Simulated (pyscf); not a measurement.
Optimised with ωB97X-D3(BJ)/def2-SVP in PySCF.

### Question
PBE/def2-TZVP puts the barrier of cyclic H₆B₃N₃ (SMILES B1NBNBN1) + ammonia (NH₃) → H₂N–BH–NH–BH–NH–BH–NH₂ (concerted two-bond exchange; singlet surface; B–N, H–N broken, B–N, H–N formed) at 25.5 kcal/mol and the reaction energy at +0.7 kcal/mol, from the separated reactants. What do r²SCAN/def2-TZVP, PBE0-D3(BJ)/def2-TZVP, ωB97M-D3(BJ)/def2-TZVP give on the same structures?

### Answer
r²SCAN: ΔE‡ = 27.2 kcal/mol, ΔE = +0.6 kcal/mol; PBE0-D3(BJ): ΔE‡ = 25.6 kcal/mol, ΔE = +0.2 kcal/mol; ωB97M-D3(BJ): ΔE‡ = 29.4 kcal/mol, ΔE = 0.0 kcal/mol. PBE's barrier matches one of them and lies within 3.8 kcal/mol of the others. Its reaction energy matches one of them and lies within 0.7 kcal/mol of the others. On the reactant side the descent ends in an adduct with a B–N contact, 0.1 kcal/mol over the separated species and 29.3 kcal/mol under the saddle at ωB97X-D3(BJ)/def2-TZVP. On the product side the descent ends in a point of other shape or electronic state (no frequency run), 15.2 kcal/mol over the lowest minimum found and 13.6 kcal/mol under the saddle at ωB97X-D3(BJ)/def2-TZVP. What is counted as formed (B–N) is already present as a longer contact in the reactant adduct; forming that adduct is a step of its own. What is counted as broken (B–N) persists as a longer contact in the product adduct; parting that adduct is a step of its own. One saddle was located; it need not be the lowest between these sides.
